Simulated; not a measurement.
Planning a run of the program on CsPbI2Br (P4/mmm). The input:

```yaml
crystal:
  lattice:
    - [6.375296, 0.0, 0.0]
    - [0.0, 6.375296, 0.0]
    - [0.0, 0.0, 5.96222]
  atoms:
    - { symbol: Cs, position: [0.5, 0.5, 0.5] }
    - { symbol: Pb, position: [0.0, 0.0, 0.0] }
    - { symbol: I, position: [0.0, 0.5, 0.0] }
    - { symbol: I, position: [0.5, 0.0, 0.0] }
    - { symbol: Br, position: [0.0, 0.0, 0.5] }
kpoints:
  mp_grid: { grid: [4, 4, 4] }
hamiltonian:
  xc: pbe
  pseudopotentials: { kind: paw, paw: { folder: soft_1 } }
scf:
  occupations: { method: fixed }
gw:
  n_empty_bands: 393
  ecut_chi: 150
  qp_bands: [v1, c1]
  qp_kpoints: []
  bse:
    transition_bands: [v9, c5]
    qp_source: scissors
    spin: singlet
    broadening: 0.15
    e_max: 7
    de: 0.05
    n_excitons: 12
    scissors: 0.0
```

```sh
dft run input.yaml --threads 2 --pin off --max-ram 92160MiB --backend cuda --events-out ev --progress --plain --runs-dir out --devices 1 --max-vram 13GiB
```

How long will it take on 1 × NVIDIA H100 80GB HBM3 (shared by 6 runs) with 2 threads of AMD EPYC 7R13 (Zen 3), shared host, and how much memory?

It took 58 s; on shared hardware allow 29 s to 1.9 min. Peak host memory was 3.2 GiB. The sizes that set the cost: 4695 plane waves a state, 18 irreducible k points, 425 bands summed, 995 plane waves in the screening, 2916 rows in the electron-hole matrix and 8 SCF cycles.

The kernel grows as the square of the matrix size, and full diagonalisation as its cube.

[Paths, hosts, dates, memory and timing lines, banners, echoed tables and standing remarks are left out of the program output.]

[Logs are printed without paths, hosts, clocks, repeated set-up lines and the standing remarks that a program may print on its own settings, such as how far it seeks lower states.]

[Runs of the session that timed out or met a known fault of the program may be left out.]

[Cells called generated may have been cut or substituted from an entry of the Crystallography Open Database or the Materials Project.]

[Hosts, paths, dates, database ids (printed as entryN), source tags and the programs' standing remarks are cut or masked in the printed files.]
